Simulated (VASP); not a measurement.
# ZnP: structure and properties in VASP, part 3 of 3

Aim: relax ZnP, then compute properties on the relaxed cell. The cell is invented: other elements were put on sites of a known structure type. It may not be a known or stable phase. Left out of this account: 1 further run (elastic: elastic constants of a metal on too coarse a mesh).

VASP 6.6.1, plane waves and PAW; the level of theory is named at each step.

Still holding for the runs below: This run has no spin polarisation. Its electron count is odd, so without a moment it is a metal by construction. The k-mesh is coarse for a metal.

So far. Step 5 (Band structure (PBEsol + D3(BJ))): Of the bands kept, 3 cross the Fermi level on this path. Step 6 (Density of states (PBEsol + D3(BJ))): The finer mesh and the other smearing move the Fermi level by -0.05 eV from the 7×7×7 run, one measure of the sampling error in the zero of the bands above.

### 7. Band structure (TB-mBJ)

This step: TB-mBJ; plane waves and PAW (Zn, P); invented cell (VASP 6.6.1).

Levels along the symmetry lines show where the bands peak and cross; KPOINTS_OPT computes them in the converged potential. TB-mBJ is a local potential fitted to gaps: it costs far less than a hybrid but gives no energy.

Contents of INCAR:

```
SYSTEM = ZnP
PREC = Accurate
ENCUT = 400
EDIFF = 1E-06
NELM = 150
ISMEAR = 0
SIGMA = 0.05
LREAL = .FALSE.
ALGO = Normal
METAGGA = MBJ
LASPH = .TRUE.
LORBIT = 11
LWAVE = .FALSE.
LCHARG = .FALSE.
```

Contents of POSCAR:

```
ZnP
1.0
    3.0620794111      0.0000000000      0.0000000000
    0.0000000000      3.0620794111      0.0000000000
    0.0000000000      0.0000000000      3.0620794111
Zn P
1 1
Direct
    0.0000000000      0.0000000000      0.0000000000
    0.5000000000      0.5000000000      0.5000000000
```

Contents of KPOINTS:

```
Automatic mesh
0
Gamma
7 7 7
0 0 0
```

Contents of KPOINTS_OPT:

```
Line mode
16
Line-mode
Reciprocal
  0.00000000   0.00000000   0.00000000 GAMMA
  0.00000000   0.50000000   0.00000000 X

  0.00000000   0.50000000   0.00000000 X
  0.50000000   0.50000000   0.00000000 M

  0.50000000   0.50000000   0.00000000 M
  0.00000000   0.00000000   0.00000000 GAMMA

  0.00000000   0.00000000   0.00000000 GAMMA
  0.50000000   0.50000000   0.50000000 R

  0.50000000   0.50000000   0.50000000 R
  0.00000000   0.50000000   0.00000000 X

  0.50000000   0.50000000   0.00000000 M
  0.50000000   0.50000000   0.50000000 R
```

The projector-augmented-wave data sets are Zn and P (PBE family, release 64).

Command:

```
> mpirun -np 1 vasp_std
```

What it wrote:

```text
[banner, memory and clock lines left out]
running    1 mpi-ranks, on    1 nodes
 distrk:  each k-point on    1 cores,    1 groups
 distr:  one band on    1 cores,    1 groups

 POSCAR found type information on POSCAR ZnP
 POSCAR found :  2 types and       2 ions
 [... a notice as in an earlier step ...]

 LDA part: xc-table for (None), standard interpolation
 POSCAR, INCAR and KPOINTS ok, starting setup
 FFT: planning ... GRIDC
 FFT: planning ... GRID_SOFT
 FFT: planning ... GRID
 WAVECAR not read
 entering main loop
       N       E                     dE             d eps       ncg     rms          rms(c)
DAV:   1     0.186359272929E+03    0.18636E+03   -0.68170E+03   480   0.143E+03
DAV:   2     0.128169095950E+03   -0.58190E+02   -0.55797E+02   492   0.229E+02
DAV:   3     0.125861409037E+03   -0.23077E+01   -0.22569E+01   588   0.475E+01
DAV:   4     0.125841577193E+03   -0.19832E-01   -0.19824E-01   528   0.403E+00
DAV:   5     0.125841451300E+03   -0.12589E-03   -0.12589E-03   560   0.353E-01    0.883E+00
DAV:   6     0.126152463469E+03    0.31101E+00   -0.35724E+01   552   0.192E+02    0.126E+01
DAV:   7     0.127630778696E+03    0.14783E+01   -0.48029E+00   552   0.493E+01    0.513E+00
DAV:   8     0.127641757983E+03    0.10979E-01   -0.73413E-01   612   0.211E+01    0.231E+00
DAV:   9     0.127760025933E+03    0.11827E+00   -0.13887E-01   564   0.580E+00    0.121E+00
DAV:  10     0.127855052553E+03    0.95027E-01   -0.20908E-02   564   0.259E+00    0.559E-01
DAV:  11     0.127938187463E+03    0.83135E-01   -0.69968E-03   508   0.804E-01    0.319E-01
DAV:  12     0.127963872752E+03    0.25685E-01   -0.18424E-03   704   0.101E+00    0.174E-01
DAV:  13     0.127981749764E+03    0.17877E-01   -0.86400E-04   600   0.414E-01    0.400E-02
DAV:  14     0.127979868942E+03   -0.18808E-02   -0.22564E-04   544   0.192E-01    0.632E-02
DAV:  15     0.127985857271E+03    0.59883E-02   -0.55398E-05   500   0.106E-01    0.216E-02
DAV:  16     0.127988418095E+03    0.25608E-02   -0.31416E-05   572   0.161E-01    0.149E-02
DAV:  17     0.127988574348E+03    0.15625E-03   -0.15084E-06   340   0.293E-02    0.851E-03
DAV:  18     0.127988573075E+03   -0.12729E-05   -0.35132E-07   264   0.703E-03    0.514E-03
DAV:  19     0.127987854521E+03   -0.71855E-03   -0.24781E-07   248   0.143E-02    0.110E-03
DAV:  20     0.127987765922E+03   -0.88598E-04   -0.20003E-07   264   0.398E-03    0.815E-04
DAV:  21     0.127987661083E+03   -0.10484E-03   -0.14332E-08   264   0.175E-03    0.662E-04
DAV:  22     0.127987599712E+03   -0.61372E-04   -0.38640E-09   260   0.620E-04    0.229E-04
DAV:  23     0.127987581184E+03   -0.18528E-04   -0.13956E-09   260   0.556E-04    0.238E-04
DAV:  24     0.127987555646E+03   -0.25537E-04   -0.23254E-10   256   0.247E-04    0.895E-05
DAV:  25     0.127987551920E+03   -0.37262E-05   -0.99680E-11   256   0.108E-04    0.797E-05
DAV:  26     0.127987541762E+03   -0.10158E-04   -0.52086E-11   260   0.918E-05    0.276E-05
DAV:  27     0.127987539183E+03   -0.25789E-05   -0.30888E-11   244   0.119E-04    0.144E-05
DAV:  28     0.127987536694E+03   -0.24890E-05   -0.17510E-11   240   0.343E-05    0.557E-06
DAV:  29     0.127987536149E+03   -0.54463E-06   -0.33903E-12   240   0.208E-05
   1 F= 0.12798754E+03 E0= 0.12798796E+03  d E =-.851133E-03
 Start KPOINTS_OPT (optional k-point list driver)
k-point batch [1-20\96]
       N       E                     dE             ncg
DAV:   1     0.131813307265E+04   -0.37475E+04      480
DAV:   2     0.382709877492E+02   -0.12799E+04      508
DAV:   3    -0.266756473662E+02   -0.64947E+02      564
DAV:   4    -0.275431545634E+02   -0.86751E+00      580
DAV:   5    -0.275511297109E+02   -0.79751E-02      548
DAV:   6    -0.275514396730E+02   -0.30996E-03      564
DAV:   7    -0.275514436467E+02   -0.39737E-05      404
DAV:   8    -0.275514438343E+02   -0.18755E-06      368
[...]
k-point batch [81-96\96]
       N       E                     dE             ncg
DAV:   1     0.263867833341E+04   -0.97745E+04      392
DAV:   2     0.171189614695E+04   -0.92678E+03      388
DAV:   3     0.167128300301E+04   -0.40613E+02      472
DAV:   4     0.167090594647E+04   -0.37706E+00      400
DAV:   5     0.167090406511E+04   -0.18814E-02      432
DAV:   6     0.167090404521E+04   -0.19895E-04      428
DAV:   7     0.167090404496E+04   -0.25343E-06      296
```

The job ended after 36 s (1 MPI rank of Intel Xeon Platinum 8488C (Sapphire Rapids), shared host; peak memory 0.13 GiB).

From OUTCAR (step 7):

```text
   NELECT =      17.0000    total number of electrons

 E-fermi :   6.7337

 k-point     1 :       0.0000    0.0000    0.0000
  band No.  band energies     occupation
    ...
      5      -0.8850      2.00000
      6      -0.8850      2.00000
      7       6.4065      2.00000
      8       6.4065      2.00000
      9       6.4065      2.00000
     10       9.3671      0.00000
     11      12.0458      0.00000
     12      12.0458      0.00000

  Total      -72.1249209    -72.1249209    -72.1249209      0.0000000      0.0000000     -0.0000000
  in kB    -4024.8211303  -4024.8211303  -4024.8211303      0.0000000      0.0000000     -0.0000000
  external PRESSURE =   -4024.8211303 kB  Pullay stress =       0.0000000 kB

  FREE ENERGIE OF THE ION-ELECTRON SYSTEM (eV)
  ---------------------------------------------------
  free  energy   TOTEN  =       127.9875361493 eV

  energy  without entropy=      127.9883872823  energy(sigma->0) =      127.98796172

[... 9 parts as in an earlier step ...]

[... 9 further parts left out ...]
```

This functional is a potential without an energy, so its energies, forces and stress mean nothing and are not read.

Numbers from this step:

| Quantity | Value |
| --- | --- |
| SCF cycles | 29 |
| irreducible k-points | 20 |
| Fermi energy | 6.734 eV |

The electronic bands at the labelled points (eV, zero at the Fermi level; # counts the bands kept):

```
          point     #6     #7     #8     #9    #10
              Γ  -7.62  -0.33  -0.33  -0.33   2.63
0.53 of the way  -7.60  -4.95   0.67   0.67   4.27
              X  -7.59  -6.84   1.88   1.88   6.06
0.47 of the way  -7.68  -6.69  -1.97   1.73   2.15
              M  -6.54  -5.83  -5.83  -2.05   2.56
0.47 of the way  -7.70  -4.04  -3.95   1.41   3.87
              Γ  -7.62  -0.33  -0.33  -0.33   2.63
0.47 of the way  -7.70  -3.35  -2.59  -2.59   4.80
              R  -7.41  -2.35  -2.35  -2.35   0.57
0.47 of the way  -7.17  -5.82  -2.34  -1.23   1.71
              X  -7.59  -6.84   1.88   1.88   6.06
      jump to M  -6.54  -5.83  -5.83  -2.05   2.56
0.47 of the way  -6.76  -4.62  -4.62  -1.38  -0.14
              R  -7.41  -2.35  -2.35  -2.35   0.57
```

Of the projections kept (Zn, P), the largest for each band there; the rest of the weight can lie on other orbitals:

```
point       #6       #7      #8       #9      #10
    Γ  Zn 1.00   P 0.80  P 0.80   P 0.80  Zn 0.57
    X  Zn 1.00  Zn 0.92  P 0.87   P 0.87  Zn 0.52
    M  Zn 0.79   P 0.66  P 0.66  Zn 1.00   P 1.00
    Γ  Zn 1.00   P 0.80  P 0.80   P 0.80  Zn 0.57
    R  Zn 1.00   P 0.61  P 0.61   P 0.61  Zn 1.00
    X  Zn 1.00  Zn 0.92  P 0.87   P 0.87  Zn 0.52
```

The electronic bands as a text plot (rows in eV, shown from -8.0 to 6.3 only):

```
    6.0 |       **                    **                 *
    5.4 |      *                     *                  *
    4.8 |    **              **     *   *              *
    4.2 |   *     *            *
    3.6 |  *                *   *        *            *
    3.0 |**                      * *
    2.4 |          ********       *       *         **    *
    1.8 |      *****       *               *             *
    1.2 |     *  *  *      ***              *     **   **  *
    0.6 |   **            *   *              *****    **    *   *
    0.0 | **      *            **                     *        *
   -0.6 |*           *           ***                 *       **
   -1.2 |          *  *  *      *   *               **       **
   -1.8 | *            **      **   ***           ***     ***  *
   -2.3 |           *         **     ****    *****              *
   -2.9 |  *                  *        * *****  ****           *
   -3.5 |            *       *          **  *    *            *
   -4.1 |   *               *             **                 *
   -4.7 |             *   **                      *         *
   -5.3 |    *           **                        *       *
   -5.9 |             ****                          *     *
   -6.5 |     **  **** **                            ***  ***
   -7.1 |       **    *  *                ****  *****   **   ***
   -7.7 |********************************************************
         Γ      X      M          Γ            R        X|M     R
```

There is no gap at this level.

### 8. Zone-centre phonons (PBEsol + D3(BJ))

This step: PBEsol with D3(BJ); plane waves and PAW (Zn, P); invented cell (VASP 6.6.1).

Zone-centre modes test whether the atoms sit at a minimum within this cell. IBRION = 6 takes the force constants from differences of forces between displaced cells, so the forces must be tight.

Contents of INCAR:

```
SYSTEM = ZnP
PREC = Accurate
ENCUT = 400
EDIFF = 1E-08
NELM = 100
ISMEAR = 0
SIGMA = 0.05
LREAL = .FALSE.
ALGO = Normal
GGA = PS
IVDW = 12
LORBIT = 11
LWAVE = .FALSE.
LCHARG = .FALSE.
IBRION = 6
NFREE = 2
POTIM = 0.015
ISIF = 2
NSW = 1
```

POSCAR is that of step 7.

KPOINTS is that of step 7.

Command:

```
> mpirun -np 1 vasp_std
```

What it wrote:

```text
[... set-up lines as in an earlier step ...]
 entering main loop
       N       E                     dE             d eps       ncg     rms          rms(c)
[... 11 cycles as in an earlier step ...]
DAV:  12    -0.659353936833E+01    0.24680E-06   -0.20180E-06   668   0.385E-02    0.223E-03
DAV:  13    -0.659353931448E+01    0.53850E-07   -0.43203E-07   592   0.190E-02    0.682E-04
DAV:  14    -0.659353929398E+01    0.20495E-07   -0.10236E-07   492   0.329E-03    0.462E-04
DAV:  15    -0.659353929170E+01    0.22831E-08   -0.39761E-09   256   0.187E-03
   1 F= -.73706896E+01 E0= -.73702650E+01  d E =-.849078E-03
 Found     2 degrees of freedom:
 Finite differences POTIM= 0.01500 DOF=   2
 bond charge predicted
       N       E                     dE             d eps       ncg     rms          rms(c)
DAV:   1    -0.659313782154E+01    0.40147E-03   -0.11155E+00  1024   0.951E+00    0.576E-02
DAV:   2    -0.659335622055E+01   -0.21840E-03   -0.21949E-03  1068   0.487E-01    0.203E-02
DAV:   3    -0.659335340933E+01    0.28112E-05   -0.12478E-05  1112   0.392E-02    0.937E-03
DAV:   4    -0.659335286696E+01    0.54238E-06   -0.22822E-06  1124   0.151E-02    0.184E-03
DAV:   5    -0.659335284816E+01    0.18802E-07   -0.14696E-07  1104   0.580E-03    0.104E-03
DAV:   6    -0.659335284546E+01    0.26957E-08   -0.23703E-08  1028   0.187E-03
   2 F= -.73705029E+01 E0= -.73700784E+01  d E =-.849025E-03
[...]
3 F= -.73705029E+01 E0= -.73700784E+01  d E =-.849025E-03
[...]
4 F= -.73705072E+01 E0= -.73700827E+01  d E =-.849025E-03
 Finite differences progress:
  Degree of freedom:   2/  2
  Displacement:        1/  2
  Total:               3/  4
 bond charge predicted
       N       E                     dE             d eps       ncg     rms          rms(c)
DAV:   1    -0.659234265595E+01    0.10145E-02   -0.27385E-01   960   0.308E+00    0.150E-01
DAV:   2    -0.659341408368E+01   -0.10714E-02   -0.12155E-02  1088   0.886E-01    0.392E-02
DAV:   3    -0.659336419602E+01    0.49888E-04   -0.11754E-04  1096   0.105E-01    0.184E-02
DAV:   4    -0.659335721477E+01    0.69813E-05   -0.33827E-05  1088   0.441E-02    0.559E-03
DAV:   5    -0.659335718748E+01    0.27290E-07   -0.52288E-06  1064   0.187E-02    0.398E-03
DAV:   6    -0.659335713759E+01    0.49883E-07   -0.23344E-07  1096   0.425E-03    0.218E-03
DAV:   7    -0.659335714047E+01   -0.28720E-08   -0.26694E-08  1092   0.138E-03
   5 F= -.73705072E+01 E0= -.73700827E+01  d E =-.849025E-03
 Finite differences progress:
  Degree of freedom:   2/  2
  Displacement:        2/  2
  Total:               4/  4
```

It took 15 s on 1 MPI rank; peak memory 0.14 GiB.

From OUTCAR (step 8):

```text
   NELECT =      17.0000    total number of electrons

 Edisp (eV)   -0.77715

 E-fermi :   6.5702

 k-point     1 :       0.0000    0.0000    0.0000
  band No.  band energies     occupation
    ...
      5      -0.6921      2.00000
      6      -0.6921      2.00000
      7       6.2345      2.00000
      8       6.2345      2.00000
      9       6.2354      2.00000
     10       8.5685      0.00000
     11      11.6562      0.00000
     12      11.6572      0.00000

 Edisp (eV)   -0.77715

  Total      -0.00539     0.00003     0.00003     0.00000     0.00000     0.00000
  in kB      -0.30095     0.00163     0.00163     0.00000     0.00000     0.00000
  external pressure =       -0.10 kB  Pullay stress =        0.00 kB

 POSITION                                       TOTAL-FORCE (eV/Angst)
 -----------------------------------------------------------------------------------
      0.00000      0.00000      0.00000        -0.024196      0.000000     -0.000000
      1.51604      1.53104      1.53104         0.024196      0.000000      0.000000
 -----------------------------------------------------------------------------------
    total drift:                                0.000156      0.000000      0.000001

  FREE ENERGIE OF THE ION-ELECTRON SYSTEM (eV)
  ---------------------------------------------------
  free  energy   TOTEN  =        -7.3705072071 eV

  energy  without entropy=       -7.3696581818  energy(sigma->0) =       -7.37008269

 Eigenvectors and eigenvalues of the dynamical matrix
 ----------------------------------------------------

   1 f  =    4.333033 THz    27.225250 2PiTHz  144.534429 cm-1    17.919977 meV
             X         Y         Z           dx          dy          dz
      0.000000  0.000000  0.000000    -0.568428   -0.000000   -0.000000
      1.531040  1.531040  1.531040     0.822733    0.000000    0.000000

   2 f  =    4.333033 THz    27.225250 2PiTHz  144.534429 cm-1    17.919977 meV
             X         Y         Z           dx          dy          dz
      0.000000  0.000000  0.000000     0.000000   -0.568428   -0.000000
      1.531040  1.531040  1.531040    -0.000000    0.822733    0.000000

   3 f  =    4.333033 THz    27.225250 2PiTHz  144.534429 cm-1    17.919977 meV
             X         Y         Z           dx          dy          dz
      0.000000  0.000000  0.000000     0.000000    0.000000   -0.568428
      1.531040  1.531040  1.531040     0.000000    0.000000    0.822733

   4 f/i=    0.007804 THz     0.049032 2PiTHz    0.260301 cm-1     0.032273 meV
             X         Y         Z           dx          dy          dz
      0.000000  0.000000  0.000000     0.812533   -0.129153    0.000000
      1.531040  1.531040  1.531040     0.561381   -0.089232    0.000000

   5 f/i=    0.007804 THz     0.049032 2PiTHz    0.260301 cm-1     0.032273 meV
             X         Y         Z           dx          dy          dz
      0.000000  0.000000  0.000000     0.000000    0.000000   -0.822733
      1.531040  1.531040  1.531040     0.000000    0.000000   -0.568428

   6 f/i=    0.007804 THz     0.049032 2PiTHz    0.260301 cm-1     0.032273 meV
             X         Y         Z           dx          dy          dz
      0.000000  0.000000  0.000000    -0.129153   -0.812533   -0.000000
      1.531040  1.531040  1.531040    -0.089232   -0.561381    0.000000

 ELASTIC MODULI CONTR FROM IONIC RELAXATION (kBar)
 Direction    XX          YY          ZZ          XY          YZ          ZX
 --------------------------------------------------------------------------------
 XX           0.0000      0.0000      0.0000      0.0000      0.0000      0.0000
 YY           0.0000      0.0000      0.0000      0.0000      0.0000      0.0000
 ZZ           0.0000      0.0000      0.0000      0.0000      0.0000      0.0000
 XY           0.0000      0.0000      0.0000      0.0000      0.0000      0.0000
 YZ           0.0000      0.0000      0.0000      0.0000      0.0000      0.0000
 ZX           0.0000      0.0000      0.0000      0.0000      0.0000      0.0000
 --------------------------------------------------------------------------------

[... 8 parts as in an earlier step ...]

[... 9 further parts left out ...]
```

CONTCAR:

```
ZnP
   1.00000000000000
     3.0620794111000000    0.0000000000000000    0.0000000000000000
     0.0000000000000000    3.0620794111000000    0.0000000000000000
     0.0000000000000000    0.0000000000000000    3.0620794111000000
  Zn              P
     1     1
Direct
     0.0000000000000000    0.0000000000000000    0.0000000000000000
     0.4951013680619695    0.5000000000000000    0.5000000000000000
```

The last energy, forces, stress and levels in OUTCAR belong to the last displaced cell, not to the cell of POSCAR.

This step gave:

```
pressure of the cell      : -0.01603 GPa
largest force of the cell : 0 eV/Å
```

The modes at Γ (shares of kinetic energy by element, %):

```
mode  frequency (cm⁻¹)  symmetry  Zn %  P %
   1              -0.3  acoustic    68   32
   2              -0.3  acoustic    68   32
   3              -0.3  acoustic    68   32
   4             144.5       T1u    32   68
   5             144.5       T1u    32   68
   6             144.5       T1u    32   68
```

Displacements in mode 6 (144.5 cm⁻¹), the largest set to 1:
```
Zn1 -0.48  0.00  0.00
P2   1.00  0.00  0.00
```

The three acoustic modes lie within 0.3 cm⁻¹ of zero, and all others are real. By the characters of their eigenvectors the optical modes sort into (cm⁻¹) infrared active: T1u 145.

### 9. What came out

| Quantity | Value |
| --- | --- |
| relaxed volume | 14.36 Å³/atom |
| relaxed conventional cell a, b, c | 3.062, 3.062, 3.062 Å |
| space group after relaxing, within 0.02 Å | Pm-3m (No. 221) |
| band gap | none, a metal |
| DOS at the Fermi level | 0.940 states/eV/cell |
| band gap (TB-mBJ) | none, a metal |
| highest zone-centre mode | 145 cm⁻¹ |

**Reading.** With PBEsol + D3(BJ), ZnP relaxes to 14.36 Å³/atom in space group Pm-3m (held by the symmetry of the run) and comes out as a metal. Band structure (PBEsol + D3(BJ)): Of the bands kept, 3 cross the Fermi level on this path. Band structure (TB-mBJ): Of the bands kept, 3 cross the Fermi level on this path. Zone-centre phonons (PBEsol + D3(BJ)): The highest mode in this list at Γ, 144.5 cm⁻¹, has its largest share on P (68 % of the kinetic energy). The other levels ran on the cell relaxed with PBEsol + D3(BJ), and without spin-orbit coupling unless named. The k-sampling is coarse for a metal, so the Fermi level, pressures and the shape of the cell carry errors. With an odd electron count and no spin the cell is a metal by construction. Modes at Γ alone can't show that the crystal is stable at other wave vectors. No search among competing phases was made. All values are for a static lattice at zero temperature.

[Lines on the potential files, build, host, timing and source positions are cut from VASP's logs without a mark.]

[Logs are printed without paths, hosts, clocks, repeated set-up lines and the standing remarks that a program may print on its own settings, such as how far it seeks lower states.]

[Hosts, paths, dates, database ids (printed as entryN), source tags and the programs' standing remarks are cut or masked in the printed files.]

[A measured line is paired with the nearest computed mode of its activity, which favours agreement.]

[In band tables of VASP the shares of atoms and orbitals are scaled to a sum of 1 inside the atoms' spheres.]
